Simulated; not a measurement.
Input (CCSD(T)/def2-SVP):

Input for the program:
```yaml
crystal:
  periodic: [false, false, false]
  atoms:
    - {symbol: C, position_ang: [-1.25217804, 0.08561694, -0.04458645]}
    - {symbol: Si, position_ang: [0.46157010, 0.01567277, 0.01527222]}
    - {symbol: H, position_ang: [-1.72469201, -0.91091932, -0.03607898]}
    - {symbol: H, position_ang: [1.50208563, -1.09640226, 0.07795189]}
    - {symbol: H, position_ang: [1.27369327, 1.27420114, 0.01183472]}
basis:
  gaussian:
    orbitals: def2-SVP
total_charge: -1
magnetization: {spin_polarized: false}
correlation: {method: ccsd_t, electrons: outside_noble_gas}
```

End of the output:

```
integrals: 0.01 GiB planned
469 factors; integrals over basis functions are off by at most 1.1e-3 eV
mean field: 0.08 GiB planned
mean field evaluation 1: about -8931.4640 eV, gradient 1.8e1 eV
mean field evaluation 2: about -8931.4644 eV, gradient 1.8e1 eV
mean field evaluation 4: about -8932.7937 eV, gradient 3.2e0 eV
mean field evaluation 8: about -8932.8885 eV, gradient 2.0e-1 eV
mean field evaluation 16: about -8932.8651 eV, gradient 1.1e0 eV
mean field evaluation 32: about -8932.8878 eV, gradient 5.6e-1 eV
mean field -8932.88920367 eV, -328.2776233049 hartree, gradient 3.0e-6 eV, S^2 0.000000; 1 other end points of the search recorded, 0 dependent functions left out; unrestricted orbitals would lower it
6 core orbitals not correlated
reference -8932.88920367 eV, -328.2776233049 hartree; 6, 6 occupied and 35, 35 virtual orbitals, 469 factors
second order -6.74299559 eV of doubles, -0.00000000 eV of singles
coupled cluster: 0.07 GiB planned
cycle   1  -7.16790442 eV  change   -4.2e-1 eV  update   9.5e-2
cycle   2  -7.48284231 eV  change   -3.1e-1 eV  update   3.3e-2
cycle   3  -7.56469152 eV  change   -8.2e-2 eV  update   1.9e-2
cycle   4  -7.56525411 eV  change   -5.6e-4 eV  update   7.4e-3
cycle   5  -7.56484611 eV  change    4.1e-4 eV  update   2.9e-3
cycle   6  -7.56471953 eV  change    1.3e-4 eV  update   1.0e-3
cycle   7  -7.56483029 eV  change   -1.1e-4 eV  update   3.4e-4
cycle   8  -7.56482174 eV  change    8.6e-6 eV  update   1.4e-4
cycle   9  -7.56477649 eV  change    4.5e-5 eV  update   5.6e-5
cycle  10  -7.56477560 eV  change    8.9e-7 eV  update   1.9e-5
cycle  11  -7.56478643 eV  change   -1.1e-5 eV  update   8.0e-6
coupled cluster: 0.07 GiB planned
perturbative correction -0.33969961 eV, -0.0124837304 hartree
Total energy: -8940.79368970 eV, -328.5681078089 hartree
```

It need not be the lowest isomer of its formula. Whether it binds its extra electron was not tested at this geometry.
